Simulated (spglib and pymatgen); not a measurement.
## Ba2Ho(CuO2)4 in Cmmm

Space group Cmmm (No. 65); a = 3.8944 Å, b = 27.4733 Å, c = 3.8795 Å, α = β = γ = 90.00°

| atom | site | symmetry | x | y | z |
|---|---|---|---|---|---|
| Ba | 4j | m2m | 0.5000 | 0.1356 | 0.5000 |
| Ho | 2c | mmm | 0.0000 | 0.5000 | 0.5000 |
| Cu | 4i | m2m | 0.0000 | 0.0609 | 0.0000 |
| Cu | 4i | m2m | 0.0000 | 0.2126 | 0.0000 |
| O | 4i | m2m | 0.0000 | 0.2815 | 0.0000 |
| O | 4i | m2m | 0.0000 | 0.4485 | 0.0000 |
| O | 4j | m2m | 0.5000 | 0.4484 | 0.5000 |
| O | 4i | m2m | 0.0000 | 0.1453 | 0.0000 |

In the conventional cell, repeated periodically, the Ho atom at (0.0000, 0.5000, 0.5000) of the first cell is removed; no atom relaxes.

Task: Which space group has the crystal after this change?

Result: Orthorhombic, point group mmm (order 8, from 8), Pearson symbol oP29. Geometry alone; nothing is said of energy. Sites in one of the equivalent settings:

Space group Pmmm (No. 47); a = 3.8795 Å, b = 3.8944 Å, c = 27.4733 Å, α = β = γ = 90.00°

```json
[
 {"atom": "Ba", "site": "2s", "symmetry": "mm2", "x": "0.5000", "y": "0.0000", "z": "0.3644"},
 {"atom": "Ba", "site": "2t", "symmetry": "mm2", "x": "0.5000", "y": "0.5000", "z": "0.1356"},
 {"atom": "Ho", "site": "1f", "symmetry": "mmm", "x": "0.5000", "y": "0.5000", "z": "0.0000"},
 {"atom": "Cu", "site": "2r", "symmetry": "mm2", "x": "0.0000", "y": "0.5000", "z": "0.4391"},
 {"atom": "Cu", "site": "2q", "symmetry": "mm2", "x": "0.0000", "y": "0.0000", "z": "0.0609"},
 {"atom": "Cu", "site": "2r", "symmetry": "mm2", "x": "0.0000", "y": "0.5000", "z": "0.2874"},
 {"atom": "Cu", "site": "2q", "symmetry": "mm2", "x": "0.0000", "y": "0.0000", "z": "0.2126"},
 {"atom": "O", "site": "2q", "symmetry": "mm2", "x": "0.0000", "y": "0.0000", "z": "0.2815"},
 {"atom": "O", "site": "2r", "symmetry": "mm2", "x": "0.0000", "y": "0.5000", "z": "0.2185"},
 {"atom": "O", "site": "2q", "symmetry": "mm2", "x": "0.0000", "y": "0.0000", "z": "0.4485"},
 {"atom": "O", "site": "2r", "symmetry": "mm2", "x": "0.0000", "y": "0.5000", "z": "0.0515"},
 {"atom": "O", "site": "2t", "symmetry": "mm2", "x": "0.5000", "y": "0.5000", "z": "0.4484"},
 {"atom": "O", "site": "2s", "symmetry": "mm2", "x": "0.5000", "y": "0.0000", "z": "0.0516"},
 {"atom": "O", "site": "2r", "symmetry": "mm2", "x": "0.0000", "y": "0.5000", "z": "0.3547"},
 {"atom": "O", "site": "2q", "symmetry": "mm2", "x": "0.0000", "y": "0.0000", "z": "0.1453"}
]
```

Structure: Materials Project mp-6205, relaxed with DFT. By spglib and pymatgen, symprec 0.01 Å.
